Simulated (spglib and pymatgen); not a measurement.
```cif
data_Ba8Bi4O24Ta4
_chemical_formula_sum 'Ba8 Ta4 Bi4 O24'
_space_group_name_H-M_alt 'Fm-3m'
_space_group_IT_number 225
_space_group_name_Hall '-F 4 2 3'
_cell_length_a 8.68696
_cell_length_b 8.68696
_cell_length_c 8.68696
_cell_angle_alpha 90.000
_cell_angle_beta 90.000
_cell_angle_gamma 90.000
loop_
_atom_site_label
_atom_site_type_symbol
_atom_site_symmetry_multiplicity
_atom_site_Wyckoff_symbol
_atom_site_fract_x
_atom_site_fract_y
_atom_site_fract_z
_atom_site_occupancy
Ba1 Ba 8 c 0.25000 0.25000 0.25000 1
Ta1 Ta 4 b 0.50000 0.50000 0.50000 1
Bi1 Bi 4 a 0.00000 0.00000 0.00000 1
O1 O 24 e 0.00000 0.00000 0.26922 1
```

Task: Do the factor-group analysis of the Γ-point phonons.

Result: Point group m-3m, 10 atoms in the primitive cell, 30 modes. Γ = A1g + Eg + T1g + 2T2g + 5T1u + T2u. Acoustic: T1u. IR active: 4T1u. Raman active: A1g + Eg + 2T2g. Silent: T1g + T2u. (Labels as in phonopy's character tables, standard setting.)

Structure: Materials Project mp-552200, relaxed with DFT. By spglib and pymatgen, symprec 0.01 Å.
